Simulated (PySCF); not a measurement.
Gas-phase reaction: BH2Cl + 2 Cl2 ⇌ BCl3 + 2 HCl

Computed with PySCF and rigid-rotor harmonic-oscillator thermochemistry at 1 bar. † marks an energy on the PBE0/def2-TZVP geometry and frequencies; other levels use their own. MP2 freezes the core. All species are closed-shell singlets. BH2Cl: computed as isolated molecules; such fragments, hydroxides, amides, oligomers or adducts are transient or little studied in the gas. MP2 isn't extrapolated to the basis-set limit; its ΔH°(298 K) is -605.9 kJ in def2-SVP and -552.4 kJ in def2-TZVPP. The harmonic model lacks anharmonicity and excited electronic states, which grow with temperature; levels with a mode under 35 cm⁻¹ are left out.

```json
[
 {"level": "BLYP/def2-TZVP†", "ΔE electronic, kJ": "-460", "ΔH°(298 K), kJ": "-464", "ΔS°(298 K), J/K": "-17", "ΔG°(600 K), kJ": "-455"},
 {"level": "M06-2X/def2-TZVP†", "ΔE electronic, kJ": "-493", "ΔH°(298 K), kJ": "-496", "ΔS°(298 K), J/K": "-17", "ΔG°(600 K), kJ": "-488"},
 {"level": "MP2/def2-SVP†", "ΔE electronic, kJ": "-602", "ΔH°(298 K), kJ": "-606", "ΔS°(298 K), J/K": "-17", "ΔG°(600 K), kJ": "-597"},
 {"level": "PBE0/def2-SVP†", "ΔE electronic, kJ": "-559", "ΔH°(298 K), kJ": "-562", "ΔS°(298 K), J/K": "-17", "ΔG°(600 K), kJ": "-554"},
 {"level": "PBE0/def2-TZVP", "ΔE electronic, kJ": "-501", "ΔH°(298 K), kJ": "-505", "ΔS°(298 K), J/K": "-17", "ΔG°(600 K), kJ": "-496"},
 {"level": "r2SCAN/def2-TZVP†", "ΔE electronic, kJ": "-516", "ΔH°(298 K), kJ": "-519", "ΔS°(298 K), J/K": "-17", "ΔG°(600 K), kJ": "-510"},
 {"level": "LDA/def2-TZVP†", "ΔE electronic, kJ": "-511", "ΔH°(298 K), kJ": "-515", "ΔS°(298 K), J/K": "-17", "ΔG°(600 K), kJ": "-506"},
 {"level": "ωB97X-V/def2-TZVP†", "ΔE electronic, kJ": "-502", "ΔH°(298 K), kJ": "-506", "ΔS°(298 K), J/K": "-17", "ΔG°(600 K), kJ": "-497"}
]
```
ΔH° is lowest at MP2/def2-SVP† and highest at BLYP/def2-TZVP†. No reference value is set beside these.
